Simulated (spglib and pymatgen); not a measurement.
Pr2(MoO4)3 structure problem

```cif
data_Mo12O48Pr8
_chemical_formula_sum 'Pr8 Mo12 O48'
_space_group_name_H-M_alt 'C2/c'
_space_group_IT_number 15
_space_group_name_Hall '-C 2yc'
_cell_length_a 7.53902
_cell_length_b 11.75224
_cell_length_c 11.91221
_cell_angle_alpha 90.000
_cell_angle_beta 108.282
_cell_angle_gamma 90.000
loop_
_space_group_symop_operation_xyz
  'x, y, z'
  '-x, -y, -z'
  '-x, y, -z+1/2'
  'x, -y, z+1/2'
  'x+1/2, y+1/2, z'
  '-x+1/2, -y+1/2, -z'
  '-x+1/2, y+1/2, -z+1/2'
  'x+1/2, -y+1/2, z+1/2'
loop_
_atom_site_label
_atom_site_type_symbol
_atom_site_symmetry_multiplicity
_atom_site_Wyckoff_symbol
_atom_site_fract_x
_atom_site_fract_y
_atom_site_fract_z
_atom_site_occupancy
Pr1 Pr 8 f 0.16960 0.37630 0.08980 1
Mo1 Mo 8 f 0.16350 0.12680 0.57460 1
Mo2 Mo 4 e 0.00000 0.62570 0.25000 1
O1 O 8 f 0.23600 0.30200 0.29040 1
O2 O 8 f 0.37830 0.20440 0.11800 1
O3 O 8 f 0.06040 0.22340 0.46020 1
O4 O 8 f 0.33640 0.03820 0.28260 1
O5 O 8 f 0.02080 0.04990 0.90060 1
O6 O 8 f 0.15330 0.45660 0.45660 1
```

Which lines does a powder of this crystal give with Fe Kα radiation (λ = 1.93735 Å)?

Simulated powder pattern, Fe Kα, λ = 1.93735 Å (kinematic, ideal powder, no thermal factors, no anomalous dispersion; the 30 strongest lines at most, above 1 %, up to 2θ = 90°):

```json
[
 {"2θ (°)": "18.23", "I/Imax (%)": "7.7", "hkl": "(110)"},
 {"2θ (°)": "18.26", "I/Imax (%)": "6.4", "hkl": "(-1 1 1)"},
 {"2θ (°)": "19.72", "I/Imax (%)": "7.1", "hkl": "(002)"},
 {"2θ (°)": "21.41", "I/Imax (%)": "11", "hkl": "(021)"},
 {"2θ (°)": "30.45", "I/Imax (%)": "4.2", "hkl": "(112)"},
 {"2θ (°)": "30.53", "I/Imax (%)": "3.9", "hkl": "(-1 1 3)"},
 {"2θ (°)": "31.40", "I/Imax (%)": "2.1", "hkl": "(200)"},
 {"2θ (°)": "31.46", "I/Imax (%)": "2.1", "hkl": "(-2 0 2)"},
 {"2θ (°)": "32.74", "I/Imax (%)": "1.5", "hkl": "(130)"},
 {"2θ (°)": "32.76", "I/Imax (%)": "1.8", "hkl": "(-1 3 1)"},
 {"2θ (°)": "35.55", "I/Imax (%)": "100", "hkl": "(023)+(-2 2 1)"},
 {"2θ (°)": "38.50", "I/Imax (%)": "14", "hkl": "(040)"},
 {"2θ (°)": "40.94", "I/Imax (%)": "1.7", "hkl": "(221)"},
 {"2θ (°)": "41.03", "I/Imax (%)": "1.4", "hkl": "(-2 2 3)"},
 {"2θ (°)": "41.18", "I/Imax (%)": "1.6", "hkl": "(-1 3 3)"},
 {"2θ (°)": "42.55", "I/Imax (%)": "9.1", "hkl": "(202)"},
 {"2θ (°)": "42.68", "I/Imax (%)": "9.1", "hkl": "(-2 0 4)"},
 {"2θ (°)": "49.42", "I/Imax (%)": "2.1", "hkl": "(-2 4 1)+(043)"},
 {"2θ (°)": "58.72", "I/Imax (%)": "14", "hkl": "(242)"},
 {"2θ (°)": "58.82", "I/Imax (%)": "14", "hkl": "(-2 4 4)"},
 {"2θ (°)": "61.84", "I/Imax (%)": "5.6", "hkl": "(006)"},
 {"2θ (°)": "61.86", "I/Imax (%)": "6.1", "hkl": "(-4 0 2)"},
 {"2θ (°)": "67.74", "I/Imax (%)": "15", "hkl": "(-2 6 1)+(063)"},
 {"2θ (°)": "73.32", "I/Imax (%)": "6.8", "hkl": "(225)"},
 {"2θ (°)": "73.33", "I/Imax (%)": "5.2", "hkl": "(421)"},
 {"2θ (°)": "73.50", "I/Imax (%)": "4.8", "hkl": "(-2 2 7)"},
 {"2θ (°)": "73.51", "I/Imax (%)": "7.1", "hkl": "(-4 2 5)"},
 {"2θ (°)": "75.25", "I/Imax (%)": "5.3", "hkl": "(046)"},
 {"2θ (°)": "75.27", "I/Imax (%)": "5.6", "hkl": "(-4 4 2)"},
 {"2θ (°)": "82.51", "I/Imax (%)": "1.8", "hkl": "(080)"}
]
```

Structure: Materials Project mp-1220031, relaxed with DFT. Worked out with spglib and pymatgen to 0.01 Å.
